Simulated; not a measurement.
Density of states of NaAlSi4 (P1, 6 atoms in the cell).

```
CELL_PARAMETERS angstrom
      4.33359     0.00000     0.00000
      0.00000     4.33359     0.00000
      0.00000     0.00000     5.99563
ATOMIC_POSITIONS crystal
  Na 0.98447 0.01381 0.33676
  Al 0.50090 0.49561 0.68453
  Si 0.51383 0.99475 0.98522
  Si 0.01063 0.50440 0.99578
  Si 0.50513 0.46972 0.21340
  Si 0.98505 0.02171 0.78433
```

Method: PBEsol, default PAW files made with PBE (plane waves).

SCF settings: basis.ecutwfc = 420 eV; kpoints.mp_grid.grid = 8 8 6; hamiltonian.xc = pbesol; hamiltonian.pseudopotentials = {kind: paw} (the program's default PAW files); scf.occupations.method = methfessel_paxton; scf.occupations.width = 0.1 eV. Keys of the DOS step: output.dos.nscf_kmesh.grid = 12 12 9; output.dos.method = {smearing: {sigma: 0.02}} eV.

The starting cell comes from a database of computed structures (which also holds hypothetical and non-ambient phases and stackings), without a prior relaxation at this level. Its atoms were displaced at random from the sites of space group no. 99.

Total DOS (both spins), as means of the tabulated values in each energy bin; the zero is the program's Fermi level or highest filled level, and the curve is cut to this window:

```
E (eV) | states/eV/cell
    -7.75 | ############### 1.40
    -7.25 | ############### 1.47
    -6.75 | ########### 1.09
    -6.25 | ################ 1.51
    -5.75 | ################### 1.83
    -5.25 | ################### 1.78
    -4.75 | ##################### 1.98
    -4.25 | #################### 1.88
    -3.75 | ########################## 2.45
    -3.25 | ##################### 1.99
    -2.75 | ######################## 2.31
    -2.25 | ########################## 2.53
    -1.75 | ############################## 2.87
    -1.25 | ####################### 2.20
    -0.75 | ################## 1.76
    -0.25 | ######################### 2.35
     0.25 | ########################### 2.58
     0.75 | ########################## 2.44
```

Around zero the curve holds about 2.7 states/eV/cell.

Keys are those of the program.
